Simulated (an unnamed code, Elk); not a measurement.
# Bonding as seen by X-rays: NaCuS2

The structure of NaCuS2 used here is made up (a known structure type with other elements) and was relaxed beforehand with PBEsol. The aim is the Fourier transform of its all-electron density, F(hkl), set beside the sum over free spherical atoms that refinements use.

Program: Elk 11.2.3 (patched build). Level of theory: DFT, PBE, all-electron APW+lo, Dirac cores, scalar-relativistic bands, static density, no spin. Results are calculated unless marked as measured.

This account leaves out most program logs.

The structure was built from a prototype and need not be the compound's stable phase.

**1. The structure**

Symmetry: Cmc2_1, No. 36, orthorhombic system. Conventional cell: a = 3.346 Å, b = 13.704 Å, c = 7.162 Å, α = 90.00°, β = 90.00°, γ = 90.00°. Nearest to Cu lie 4 S at 2.20 Å. Nearest to S lie 2 Cu at 2.20 Å and 2 Na at 2.79 Å. Nearest to S lie 2 Cu at 2.20 Å and 3 Na at 2.83 to 2.89 Å. Nearest to Na lie 5 S at 2.79 to 2.89 Å. Farther neighbours and most contacts between anions are not listed.

**2. Ground state and structure factors**

An all-electron density is needed, since X-rays see the cores too. Task 0 finds the density and task 195 Fourier-transforms it; tshift is off so that phases refer to the origin typed.

elk.in

```
tasks
  0
  195

xctype
  20

spinpol
  .false.

rgkmax
  7.0

gmaxvr
  14.0

lmaxo
  7

lmaxapw
  8

swidth
  0.002

tshift
  .false.

ramdisk
  .false.

hmaxvr
  5.5

maxscl
  120

epspot
  1e-06

sppath
  './'

avec
  3.16151042962 -12.94836187946 0.00000000000
  3.16151042962 12.94836187946 0.00000000000
  0.00000000000 0.00000000000 13.53417612850

atoms
  3
  'Cu.in'
  2
  0.1333826880 0.8666173120 0.5390203816   0.000000 0.000000 0.000000
  0.8666173120 0.1333826880 0.0390203816   0.000000 0.000000 0.000000
  'S.in'
  4
  0.5568882285 0.4431117715 0.4046023577   0.000000 0.000000 0.000000
  0.7095467370 0.2904532630 0.6764809684   0.000000 0.000000 0.000000
  0.2904532630 0.7095467370 0.1764809684   0.000000 0.000000 0.000000
  0.4431117715 0.5568882285 0.9046023577   0.000000 0.000000 0.000000
  'Na.in'
  2
  0.6331934001 0.3668065999 0.0432962924   0.000000 0.000000 0.000000
  0.3668065999 0.6331934001 0.5432962924   0.000000 0.000000 0.000000

ngridk
  7 7 3
```

Started as:

```
> OMP_NUM_THREADS=4 elk
```

Run time: 3.4 min. Hardware: 4 threads of Arm Neoverse V2, shared host; peak memory 0.26 GiB; 12 min of CPU time.

SFACRHO.OUT:

```text

h k l indices transformed by vhmat matrix:
   1.000000000       0.000000000       0.000000000    
   0.000000000       1.000000000       0.000000000    
   0.000000000       0.000000000       1.000000000    

      h      k      l  multipl.   |H|            Re(F)            Im(F)           |F|

      0      0      0      1   0.0000000       144.00000     -0.23815465E-15   144.00000    
      0      0      1      1  0.46424587      0.96110653E-15  0.72082990E-14  0.72720905E-14
      0      0     -1      1  0.46424587      0.96110653E-15 -0.72082990E-14  0.72720905E-14
     -1      1      0      1  0.48524944      -11.553492     -0.19222131E-14   11.553492    
      1     -1      0      1  0.48524944      -11.553492      0.19222131E-14   11.553492    
      1     -1     -1      1  0.67155881      -9.6423307      -54.970871       55.810136    
      1     -1      1      1  0.67155881       9.6423307      -54.970871       55.810136    
     -1      1     -1      1  0.67155881       9.6423307       54.970871       55.810136    
     -1      1      1      1  0.67155881      -9.6423307       54.970871       55.810136    
      0      0     -2      1  0.92849173       54.440336      -30.057911       62.187042    
      0      0      2      1  0.92849173       54.440336       30.057911       62.187042    
      2     -2      0      1  0.97049887      -49.984648     -0.19462407E-13   49.984648    
     -2      2      0      1  0.97049887      -49.984648      0.19462407E-13   49.984648    
      0     -1      0      2   1.0228911      -8.8052114     -0.38444261E-14   8.8052114    
     -1      0      0      2   1.0228911      -8.8052114      0.19222131E-14   8.8052114    
      1     -1     -2      1   1.0476468       13.846375       38.412837       40.832195    
     -1      1     -2      1   1.0476468       13.846375       38.412837       40.832195    
      1     -1      2      1   1.0476468       13.846375      -38.412837       40.832195
```

Elk indexes on the primitive cell of elk.in and gives |H| = 4π sin θ/λ in inverse bohr. Below, one row stands for each form hkl of the conventional cell (m members, Friedel mates merged), F is for one primitive cell and the density is static (no thermal factor). Free-atom factors are Waasmaier and Kirfel's, and R is Σm||F|−|F'||/Σm|F|.

| hkl | m | sin θ/λ (Å⁻¹) | abs F, DFT | neutral atoms | diff. | abs of complex diff. |
| --- | --- | --- | --- | --- | --- | --- |
| 001 | 2 | 0.070 | 0.000 | 0.000 | +0.000 | 0.000 |
| 020 | 2 | 0.073 | 11.553 | 11.505 | +0.048 | 0.048 |
| 021 | 4 | 0.101 | 55.810 | 55.842 | -0.032 | 0.079 |
| 002 | 2 | 0.140 | 62.187 | 62.698 | -0.511 | 0.512 |
| 040 | 2 | 0.146 | 49.985 | 50.708 | -0.723 | 0.723 |
| 110 | 4 | 0.154 | 8.805 | 7.886 | +0.919 | 0.919 |
| 022 | 4 | 0.158 | 40.832 | 40.358 | +0.474 | 0.494 |
| 041 | 4 | 0.162 | 34.472 | 34.043 | +0.428 | 0.494 |
| 111 | 8 | 0.169 | 30.544 | 31.063 | -0.519 | 0.657 |
| 130 | 4 | 0.185 | 19.869 | 20.294 | -0.425 | 0.425 |
| 131 | 8 | 0.198 | 44.319 | 44.376 | -0.057 | 0.378 |
| 042 | 4 | 0.202 | 63.587 | 64.767 | -1.179 | 1.194 |
| 112 | 8 | 0.208 | 27.189 | 27.384 | -0.195 | 0.338 |
| 003 | 2 | 0.209 | 0.000 | 0.000 | +0.000 | 0.000 |
| 060 | 2 | 0.219 | 6.375 | 6.599 | -0.224 | 0.224 |
| 023 | 4 | 0.222 | 9.350 | 9.936 | -0.586 | 0.648 |
| 061 | 4 | 0.230 | 3.819 | 4.045 | -0.226 | 0.555 |
| 132 | 8 | 0.232 | 34.498 | 34.724 | -0.226 | 0.330 |

**3. The highest occupied states alone**

An energy window below the Fermi level keeps the highest occupied states, to see at which angles they scatter; shallow core shells can lie inside it and anion s states outside. No new self-consistency is needed.

Edit elk.in of step 2 so:

```diff
@@ -1,3 +1,2 @@
 tasks
-  0
   195
@@ -40,2 +39,5 @@
 
+wsfac
+  -0.440290 0.410950
+
 sppath
```

Started as:

```
> OMP_NUM_THREADS=4 elk
```

The job ended after 20 s (4 threads; peak memory 0.2 GiB).

States within 15 eV below the Fermi level hold 48.00 electrons; any levels below the window count with the cores. Their amplitudes can exceed the total, where window and core parts have opposite phase:

| hkl | sin θ/λ (Å⁻¹) | abs F, window | abs F, all |
| --- | --- | --- | --- |
| 001 | 0.070 | 0.000 | 0.000 |
| 020 | 0.073 | 3.461 | 11.553 |
| 021 | 0.101 | 24.829 | 55.810 |
| 002 | 0.140 | 14.839 | 62.187 |
| 040 | 0.146 | 11.639 | 49.985 |
| 110 | 0.154 | 3.268 | 8.805 |
| 022 | 0.158 | 9.324 | 40.832 |
| 041 | 0.162 | 8.077 | 34.472 |
| 111 | 0.169 | 7.239 | 30.544 |
| 130 | 0.185 | 10.654 | 19.869 |

**4. Another functional**

The difference from free atoms is small, so it is set against the change that LDA (Perdew-Wang) makes.

Edit elk.in of step 3 so:

```diff
@@ -1,2 +1,3 @@
 tasks
+  0
   195
@@ -4,3 +5,3 @@
 xctype
-  20
+  3
 
@@ -39,5 +40,2 @@
 
-wsfac
-  -0.440290 0.410950
-
 sppath
```

Started as:

```
> OMP_NUM_THREADS=4 elk
```

It took 2.8 min on 4 threads; peak memory 0.25 GiB; 10 min of CPU time.

Against the first run R = 0.08 %; the largest change is -0.084 at 004.

**5. A coarser k-mesh**

About half the k-points along each axis test the sampling.

Edit elk.in of step 4 so:

```diff
@@ -5,3 +5,3 @@
 xctype
-  3
+  20
 
@@ -66,2 +66,2 @@
 ngridk
-  7 7 3
+  4 4 2
```

Started as:

```
> OMP_NUM_THREADS=4 elk
```

Run time: 82 s. Hardware: 4 threads; peak memory 0.26 GiB; 3.9 min of CPU time.

Against the first run R = 0.02 %; the largest change is -0.050 at 200.

**6. Settings against the effect**

| run | R against the first run (%) | R against neutral atoms, low angle (%) | wall time |
| --- | --- | --- | --- |
| PBE, rgkmax 7 | 0.00 | 1.13 | 3.4 min |
| LDA (Perdew-Wang) | 0.08 | 1.12 | 2.8 min |
| k-mesh 4×4×2 | 0.02 | 1.14 | 82 s |

**7. Outcome**

```json
{"R against neutral atoms, sin θ/λ < 0.3 Å⁻¹": "1.13 %", "R against neutral atoms, 0.3 to 0.53 Å⁻¹": "0.59 %"}
```

Independent neutral atoms miss the calculated amplitudes by R = 1.13 % below 0.3 Å⁻¹ and 0.59 % from there to 0.53 Å⁻¹; by shells, 0.57 % below 0.15 Å⁻¹ (4 forms), 1.19 % 0.15 to 0.3 (24 forms), 0.81 % 0.3 to 0.45 (57 forms), 0.36 % above 0.45 (57 forms). Bonding, aspherical density and the tables' own atoms all enter these figures, and the runs don't part them. The largest change of an amplitude is -1.18 electrons, at 042. R counts amplitudes alone; phases shift too. The window's part falls from 48.0 electrons at the origin to at most 4.97 between 0.45 and 0.53 Å⁻¹, where compact states inside the window still scatter. Below 0.3 Å⁻¹ the changes that finished (LDA (Perdew-Wang) and k-mesh 4×4×2) move F by R = 0.07 % at most, against the 1.13 % that separates it from free atoms. The basis has no finished test. These runs have no spin, though d or f shells may be open. Part of the difference isn't bonding: the tables are fits to free atoms and ions calculated by other methods than this functional. Thermal motion, anomalous dispersion and extinction are left out.

[Logs are printed without paths, hosts, clocks, repeated set-up lines and the standing remarks that a program may print on its own settings, such as how far it seeks lower states.]

[Hosts, paths, dates, database ids (printed as entryN), source tags and the programs' standing remarks are cut or masked in the printed files.]
